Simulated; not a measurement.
A set of cells, compared by their volume per atom.

Cell A: P (black phosphorus, Cmce), 4 atoms in the cell, k-point mesh 10×8×10 on the run's own vectors.
```
CELL_PARAMETERS angstrom
      3.32273     0.00000     0.00000
      0.00000     0.00000    -4.16065
     -1.66136     5.09720     0.00000
ATOMIC_POSITIONS crystal
  P  0.60643 0.07172 0.21285
  P  0.39357 0.92828 0.78715
  P  0.89357 0.57172 0.78715
  P  0.10643 0.42828 0.21285
```

Cell B: P (P-1), 42 atoms in the cell; this is a cell whose start was taken from, or built on, an entry of a structure database, and that this text hasn't matched to a measured one, k-point mesh 5×3×3 on the run's own vectors.
```
CELL_PARAMETERS angstrom
      6.82123     0.31582    -0.13493
     -1.22754    11.38381     0.14199
     -3.60497    -3.67200    10.79046
ATOMIC_POSITIONS crystal
  P  0.27194 0.67437 0.85653
  P  0.72806 0.32563 0.14347
  P  0.00116 0.53054 0.72714
  P  0.99884 0.46946 0.27286
  P  0.01656 0.41822 0.85472
  P  0.98344 0.58178 0.14528
  P  0.74740 0.27785 0.72135
  P  0.25260 0.72215 0.27865
  P  0.73463 0.16127 0.83905
  P  0.26537 0.83873 0.16095
  P  0.45374 0.03038 0.70354
  P  0.54626 0.96962 0.29646
  P  0.50761 0.93146 0.84289
  P  0.49239 0.06854 0.15711
  P  0.24932 0.77931 0.72379
  P  0.75068 0.22069 0.27621
  P  0.45410 0.50481 0.64370
  P  0.54590 0.49519 0.35630
  P  0.12169 0.41932 0.58482
  P  0.87831 0.58068 0.41518
  P  0.20576 0.25477 0.64302
  P  0.79424 0.74523 0.35698
  P  0.87318 0.16842 0.58059
  P  0.12682 0.83158 0.41941
  P  0.91263 0.99522 0.62659
  P  0.08737 0.00478 0.37341
  P  0.57518 0.91807 0.56108
  P  0.42482 0.08193 0.43892
  P  0.69010 0.76493 0.63187
  P  0.30990 0.23507 0.36813
  P  0.37280 0.66692 0.58276
  P  0.62720 0.33308 0.41724
  P  0.55696 0.59890 0.84473
  P  0.44304 0.40110 0.15527
  P  0.26482 0.30596 0.84353
  P  0.73518 0.69404 0.15647
  P  0.98251 0.04223 0.83190
  P  0.01749 0.95777 0.16810
  P  0.80823 0.86445 0.83584
  P  0.19177 0.13555 0.16416
  P  0.55911 0.44522 0.92858
  P  0.44089 0.55478 0.07142
```

Computed with an electronic-structure code (plane waves, PAW), the program's default PAW set. Each column's cells are at rest at that level. The structures are the rest points that the relaxations reached, not proven lowest. Larger cells are relaxed from a start prepared with the learned potential CHGNet, on a coarser mesh till forces fall under 0.03 eV/Å, which some starts already meet. The meshes named are those of the closing points.

Values (Å³):

```tsv
system	PBE+D3(BJ)
A	17.62
B	19.98
```

With PBE+D3(BJ) the value of B exceeds that of A by 2.36 Å³.

The program is an electronic-structure code.
